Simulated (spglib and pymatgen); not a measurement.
```cif
data_Co16In4Lu4
_chemical_formula_sum 'Lu4 In4 Co16'
_space_group_name_H-M_alt 'F-43m'
_space_group_IT_number 216
_space_group_name_Hall 'F -4 2 3'
_cell_length_a 7.01369
_cell_length_b 7.01369
_cell_length_c 7.01369
_cell_angle_alpha 90.000
_cell_angle_beta 90.000
_cell_angle_gamma 90.000
loop_
_atom_site_label
_atom_site_type_symbol
_atom_site_symmetry_multiplicity
_atom_site_Wyckoff_symbol
_atom_site_fract_x
_atom_site_fract_y
_atom_site_fract_z
_atom_site_occupancy
Lu1 Lu 4 d 0.75000 0.75000 0.75000 1
In1 In 4 a 0.00000 0.00000 0.00000 1
Co1 Co 16 e 0.37476 0.37476 0.37476 1
```

Problem. Compute the powder pattern for Co Kα radiation (λ = 1.79026 Å).

Solution. Simulated powder pattern, Co Kα, λ = 1.79026 Å (kinematic, ideal powder, no thermal factors, no anomalous dispersion; the 30 strongest lines at most, above 1 %, up to 2θ = 90°):

```json
[
 {"2θ (°)": "25.54", "d (Å)": "4.049", "I/Imax (%)": "14", "hkl": "(111)"},
 {"2θ (°)": "29.58", "d (Å)": "3.507", "I/Imax (%)": "3.1", "hkl": "(200)"},
 {"2θ (°)": "42.32", "d (Å)": "2.480", "I/Imax (%)": "62", "hkl": "(220)"},
 {"2θ (°)": "50.08", "d (Å)": "2.115", "I/Imax (%)": "100", "hkl": "(311)"},
 {"2θ (°)": "52.48", "d (Å)": "2.025", "I/Imax (%)": "17", "hkl": "(222)"},
 {"2θ (°)": "67.60", "d (Å)": "1.609", "I/Imax (%)": "3.8", "hkl": "(331)"},
 {"2θ (°)": "69.61", "d (Å)": "1.568", "I/Imax (%)": "1.5", "hkl": "(420)"},
 {"2θ (°)": "77.40", "d (Å)": "1.432", "I/Imax (%)": "23", "hkl": "(422)"},
 {"2θ (°)": "83.08", "d (Å)": "1.350", "I/Imax (%)": "31", "hkl": "(511)+(333)"}
]
```

Coordinates from mp-1025033 of the Materials Project (computed, not measured). (spglib and pymatgen; tolerance 0.01 Å.)
